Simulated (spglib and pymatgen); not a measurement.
Space group P6₃/mmc (No. 194); a = 4.1068 Å, b = 4.1068 Å, c = 7.5438 Å, α = 90.00°, β = 90.00°, γ = 120.00°

| atom | site | symmetry | x | y | z |
|---|---|---|---|---|---|
| Dy | 2a | -3m. | 0.0000 | 0.0000 | 0.0000 |
| Si | 2d | -6m2 | 0.6667 | 0.3333 | 0.2500 |
| Cu | 2c | -6m2 | 0.3333 | 0.6667 | 0.2500 |

**Question.** List all atoms of the conventional cell.

**Answer.** 6 atoms, in fractional coordinates:

```tsv
atom	x	y	z
Dy	0.0000	0.0000	0.0000
Dy	0.0000	0.0000	0.5000
Si	0.3333	0.6667	0.7500
Si	0.6667	0.3333	0.2500
Cu	0.3333	0.6667	0.2500
Cu	0.6667	0.3333	0.7500
```

Coordinates from mp-5365 of the Materials Project (computed, not measured). Worked out with spglib and pymatgen to 0.01 Å.
